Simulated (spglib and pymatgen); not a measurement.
An unreduced description of a crystal follows.

```cif
data_H20Ba4Mg6
_chemical_formula_sum 'Ba4 H20 Mg6'
_space_group_name_H-M_alt 'P 1'
_space_group_IT_number 1
_cell_length_a 7.86372
_cell_length_b 16.70574
_cell_length_c 14.28267
_cell_angle_alpha 121.895
_cell_angle_beta 38.198
_cell_angle_gamma 86.079
loop_
_space_group_symop_operation_xyz
  'x, y, z'
loop_
_atom_site_label
_atom_site_type_symbol
_atom_site_fract_x
_atom_site_fract_y
_atom_site_fract_z
_atom_site_occupancy
Ba1 Ba 0.09838 0.72207 0.42652 1
Ba2 Ba 0.58078 0.82157 0.42652 1
Ba3 Ba 0.28058 0.15087 0.42652 1
Ba4 Ba 0.79818 0.05137 0.42652 1
H1 H 0.73028 0.35107 0.95552 1
H2 H 0.37278 0.28707 0.90912 1
H3 H 0.72988 0.66857 0.42652 1
H4 H 0.31728 0.82207 0.89752 1
H5 H 0.07908 0.30177 0.42652 1
H6 H 0.00618 0.58587 0.94392 1
H7 H 0.55838 0.06847 0.90912 1
H8 H 0.64868 0.52187 0.89752 1
H9 H 0.03298 0.91297 0.42652 1
H10 H 0.68948 0.93647 0.92652 1
H11 H 0.53578 0.41327 0.42652 1
H12 H 0.18948 0.43647 0.92652 1
H13 H 0.29988 0.57117 0.42652 1
H14 H 0.84318 0.45967 0.42652 1
H15 H 0.34598 0.95997 0.42652 1
H16 H 0.06168 0.05087 0.95552 1
H17 H 0.53518 0.65457 0.86272 1
H18 H 0.82058 0.80447 0.94392 1
H19 H 0.64908 0.20437 0.42652 1
H20 H 0.84378 0.21837 0.99032 1
Mg1 Mg 0.85078 0.26337 0.42652 1
Mg2 Mg 0.06148 0.50987 0.42652 1
Mg3 Mg 0.92538 0.69117 0.93592 1
Mg4 Mg 0.45358 0.18177 0.91712 1
Mg5 Mg 0.31748 0.36307 0.42652 1
Mg6 Mg 0.52818 0.60957 0.42652 1
```

**Question.** Reduce this cell to its standard setting and name the space group.

**Answer.** Monoclinic, point group 2/m, Pearson symbol mS60; the primitive cell holds 30 atoms. Sites, in one of the equivalent choices of origin:

Space group C2/m (No. 12); a = 17.9710 Å, b = 5.8521 Å, c = 7.8637 Å, α = 90.00°, β = 111.96°, γ = 90.00°

| atom | site | symmetry | x | y | z |
|---|---|---|---|---|---|
| Ba | 4i | m | 0.2856 | 0.0000 | 0.6945 |
| Ba | 4i | m | 0.3851 | 0.0000 | 0.2764 |
| Mg | 4i | m | 0.0734 | 0.0000 | 0.4454 |
| Mg | 4i | m | 0.1731 | 0.0000 | 0.0118 |
| Mg | 4g | 2 | 0.0000 | 0.2547 | 0.0000 |
| H | 8j | 1 | 0.1093 | 0.2587 | 0.0165 |
| H | 8j | 1 | 0.1501 | 0.2355 | 0.4844 |
| H | 4i | m | 0.0232 | 0.0000 | 0.1769 |
| H | 4i | m | 0.1347 | 0.0000 | 0.7451 |
| H | 4i | m | 0.2321 | 0.0000 | 0.2725 |
| H | 4i | m | 0.0235 | 0.5000 | 0.1800 |
| H | 4h | 2 | 0.5000 | 0.2819 | 0.5000 |
| H | 4e | -1 | 0.2500 | 0.2500 | 0.0000 |

Structure: Materials Project mp-733604, relaxed with DFT. Worked out with spglib and pymatgen to 0.01 Å.
